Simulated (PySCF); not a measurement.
Gas-phase reaction: 2 Li₂ + 2 HBr = Li₂Br₂ + 2 LiH

Computed with PySCF (xtb for GFN2) and rigid-rotor harmonic-oscillator thermochemistry at 1 bar. † marks an energy on the PBE0/def2-TZVP geometry and frequencies; other levels use their own. 6-31G* has spherical d functions here. All species are closed-shell singlets. Br: all electrons, no relativistic terms. The harmonic model lacks anharmonicity and excited electronic states, which grow with temperature; levels with a mode under 35 cm⁻¹ are left out.

ΔH° and ΔS° at 298 K: GFN2-xTB -808 kJ, -124 J/K; HF/6-31G* -567 kJ, -133 J/K; HF/def2-TZVP† -536 kJ, -135 J/K.

Problem. With the heat capacities included, give log10 K (1 bar) at 600, 800, 1000, 1600, 2500 K from GFN2-xTB, HF/6-31G*, HF/def2-TZVP†.

Solution. 
| T (K) | GFN2-xTB | HF/6-31G* | HF/def2-TZVP† |
|---|---|---|---|
| 600 | 64.0 | 42.5 | 39.7 |
| 800 | 46.5 | 30.2 | 28.1 |
| 1000 | 36.0 | 22.9 | 21.2 |
| 1600 | 20.4 | 12.0 | 10.9 |
| 2500 | 11.1 | 5.6 | 4.9 |
